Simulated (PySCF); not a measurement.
Gas-phase reaction: 4 CH₂CHF → CH₃CHF₂ + F₂ + 2 C₃H₄ (allene)

Energies from PySCF, thermal terms from the rigid-rotor harmonic-oscillator model, ideal gas at 1 bar. † marks an energy on the PBE0/def2-TZVP geometry and frequencies; other levels use their own. CCSD(T) freezes the core. 6-31G* has spherical d functions here. All species are closed-shell singlets. B3LYP is the form with VWN-RPA correlation. CCSD(T) isn't extrapolated to the basis-set limit.

```json
[
 {"level": "B3LYP/6-31G*", "ΔH°(298 K), kJ": "[?]"},
 {"level": "BLYP/def2-TZVP†", "ΔH°(298 K), kJ": "423"},
 {"level": "CCSD(T)/def2-TZVPP†", "ΔH°(298 K), kJ": "443"},
 {"level": "HF/6-31G*", "ΔH°(298 K), kJ": "[?]"},
 {"level": "HF/def2-TZVP†", "ΔH°(298 K), kJ": "502"},
 {"level": "PBE/def2-SVP", "ΔH°(298 K), kJ": "429"},
 {"level": "PBE0/def2-QZVP†", "ΔH°(298 K), kJ": "446"},
 {"level": "PBE0/def2-SVP†", "ΔH°(298 K), kJ": "[?]"},
 {"level": "r2SCAN/def2-TZVP†", "ΔH°(298 K), kJ": "[?]"},
 {"level": "LDA/def2-TZVP†", "ΔH°(298 K), kJ": "442"},
 {"level": "ωB97M-V/def2-TZVP†", "ΔH°(298 K), kJ": "444"}
]
```

**Question.** Complete the blanks.

**Answer.** 
- B3LYP/6-31G*, ΔH°(298 K), kJ: 425
- HF/6-31G*, ΔH°(298 K), kJ: 479
- PBE0/def2-SVP†, ΔH°(298 K), kJ: 448
- r2SCAN/def2-TZVP†, ΔH°(298 K), kJ: 432
